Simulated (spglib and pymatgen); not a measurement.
Total pair distribution g(r) of the ideal crystal, all pairs weighted alike, broadened by a Gaussian of σ = 0.08 Å:

```
r (Å) | g(r)
      1.6 |  0.00
      1.7 | # 0.09
      1.8 | ######### 0.99
      1.9 | ############################ 2.97
      2.0 | ############################## 3.18
      2.1 | ############ 1.27
      2.2 | # 0.15
      2.3 |  0.00
      2.4 |  0.01
      2.5 | ## 0.16
      2.6 | ########## 1.03
      2.7 | ###################### 2.35
      2.8 | ########################### 2.91
      2.9 | ################# 1.77
      3.0 | #### 0.43
      3.1 | #### 0.37
      3.2 | ####### 0.76
      3.3 | #### 0.41
      3.4 | # 0.06
      3.5 | # 0.08
      3.6 | ######## 0.85
      3.7 | ######################## 2.54
      3.8 | ###################### 2.33
      3.9 | ######## 0.89
      4.0 | ##### 0.54
      4.1 | ### 0.31
      4.2 | #### 0.39
      4.3 | ######### 0.96
      4.4 | ################ 1.65
      4.5 | ########################### 2.91
      4.6 | #################### 2.13
      4.7 | ##### 0.49
      4.8 |  0.03
      4.9 |  0.00
      5.0 |  0.00
      5.1 | # 0.12
      5.2 | ####### 0.79
      5.3 | ############### 1.64
      5.4 | ############## 1.48
      5.5 | ############# 1.36
      5.6 | ############# 1.35
      5.7 | ###### 0.59
      5.8 | ### 0.32
      5.9 | #### 0.40
      6.0 | ###### 0.60
```

### Question
Which structure gives this pair distribution?
A. CsGaNiF6, Imma (No. 74), a = 7.2185 Å, b = 7.2846 Å, c = 10.2491 Å, α = β = γ = 90.00°
B. Na2MgGaF7, Imma (No. 74), a = 7.2335 Å, b = 10.3508 Å, c = 7.5187 Å, α = β = γ = 90.00°
C. CsMgGaF6, Imma (No. 74), a = 7.3376 Å, b = 7.3839 Å, c = 10.4193 Å, α = β = γ = 90.00°

### Answer
C, CsMgGaF6, Imma (No. 74), a = 7.3376 Å, b = 7.3839 Å, c = 10.4193 Å, α = β = γ = 90.00°

Other candidates: Na2MgGaF7, DFT-relaxed, Materials Project mp-1210433; CsGaNiF6, DFT-relaxed, Materials Project mp-1225948.

The structure is the DFT-relaxed one (GGA, GGA+U or r2SCAN) of Materials Project entry mp-1225927. Analysis: spglib and pymatgen, 0.01 Å.
